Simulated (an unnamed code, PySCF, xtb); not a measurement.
Breaking the O3–H9 bond in CH6GeO (SMILES [CH3][GeH2][OH]) (multiplicity 1 held, fragments rigid). Energies count from the point at 0.962 Å.
Geometry at that point (charge 0, multiplicity 1):
```json
[
 {"atom": "Ge", "x (Å)": "-0.0961", "y (Å)": "0.3400", "z (Å)": "0.0842"},
 {"atom": "C", "x (Å)": "1.6591", "y (Å)": "-0.5298", "z (Å)": "0.1174"},
 {"atom": "O", "x (Å)": "-1.3329", "y (Å)": "-0.8013", "z (Å)": "-0.5536"},
 {"atom": "H", "x (Å)": "-0.1448", "y (Å)": "1.5124", "z (Å)": "-0.9073"},
 {"atom": "H", "x (Å)": "-0.5120", "y (Å)": "0.7941", "z (Å)": "1.5027"},
 {"atom": "H", "x (Å)": "1.6484", "y (Å)": "-1.3789", "z (Å)": "0.8009"},
 {"atom": "H", "x (Å)": "2.4239", "y (Å)": "0.1736", "z (Å)": "0.4492"},
 {"atom": "H", "x (Å)": "1.9137", "y (Å)": "-0.8840", "z (Å)": "-0.8810"},
 {"atom": "H", "x (Å)": "-1.5441", "y (Å)": "-1.5076", "z (Å)": "0.0642"}
]
```

R- and RO- levels are restricted; in cc, def2 and unpolarised 6-31G sets they are followed outwards from rest. U- levels take the lowest unrestricted solution at each point, which mixes spins at long bonds. Left out are points that failed, MP2 points in a non-variational dive below the minimum, coupled-cluster points behind a sign of a changed root (a jump of the amplitudes, or a one-step jump against full CI or MRCI), small-basis points behind a change of solution, and semi-empirical points at long bonds. Levels need not reach the same state.

Correlated levels freeze the cores. Filled d and f shells under p-block atoms count as core. Rows in LANL2DZ carry no dispersion term and start afresh at each structure. LANL2DZ brings its own core potentials from Na on.

Programs: unnamed code; PySCF for LANL2DZ rows; xtb for the GFN methods. Each number belongs to the level named beside it. The GFN methods have no spin term and hold the electronic entropy of 300 K.

Energies in kcal/mol.

| R (Å) | GFN2-xTB | R-B3LYP/LANL2DZ | R-wB97X-V/cc-pVTZ | U-wB97X-V/cc-pVTZ | R-SCS-MP2/cc-pVTZ |
|---|---|---|---|---|---|
| 0.769 | 32.1 | 41.5 | 35.6 | 35.6 | 35.6 |
| 0.866 | 5.5 | 9.3 | 6.7 | 6.7 | 6.8 |
| 0.962 | 0.0 | 0.0 | 0.0 | 0.0 | 0.0 |
| 1.058 | 4.4 | 2.8 | 4.8 | 4.8 | 4.7 |
| 1.154 | 13.1 | 11.6 | 15.5 | 15.5 | 15.2 |
| 1.298 | 29.3 | 29.6 | 35.9 | 35.9 | 35.1 |
| 1.443 | 46.2 | 48.7 | 57.3 | 57.3 | 55.5 |
| 1.683 | 71.8 | 78.0 | 90.0 | 89.7 | 85.4 |
| 1.924 | 91.9 | 102.0 | 116.9 | 107.2 | 108.0 |
| 2.212 | 109.1 | 123.7 | 142.2 | 115.0 | 125.8 |
| 2.597 | 123.2 | 143.1 | 166.5 | 118.2 | 136.1 |
| 3.078 | 132.1 | left out | 186.7 | 119.1 | 133.2 |

Doubts at one or more of the structures used: a restricted determinant that unrestricted orbitals would lower (R-wB97X-V/cc-pVTZ, R-SCS-MP2/cc-pVTZ); a spin-contaminated determinant (U-wB97X-V/cc-pVTZ).
